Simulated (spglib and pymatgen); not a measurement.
## Ba₄GaSn₃: a form to analyse

```
CELL_PARAMETERS angstrom
      4.72316     0.00000     0.00000
      0.00000     5.29094     0.00000
      0.00000     0.00000    12.73875
ATOMIC_POSITIONS crystal
  Ba 0.00000 0.00000 0.36230
  Ba 0.00000 0.50000 0.86320
  Ba 0.50000 0.50000 0.13590
  Ba 0.50000 0.00000 0.63710
  Ga 0.00000 0.00000 0.06910
  Sn 0.00000 0.50000 0.57190
  Sn 0.50000 0.50000 0.42780
  Sn 0.50000 0.00000 0.93260
```

Problem. Compute the reciprocal basis b1, b2, b3 (a_i·b_j = 2π δ_ij).

Solution. rows in 1/Å:
```
1.3303  0.0000  0.0000
0.0000  1.1875  0.0000
0.0000  0.0000  0.4932
```

Zone volume 0.7792 Å⁻³.

Problem. How many irreducible k-points remain of a Γ-centred 10×8×4 mesh, with time reversal?

Solution. 90 of 320.

The structure is the DFT-relaxed one (GGA, GGA+U or r2SCAN) of Materials Project entry mp-1228036. (spglib and pymatgen; tolerance 0.01 Å.)
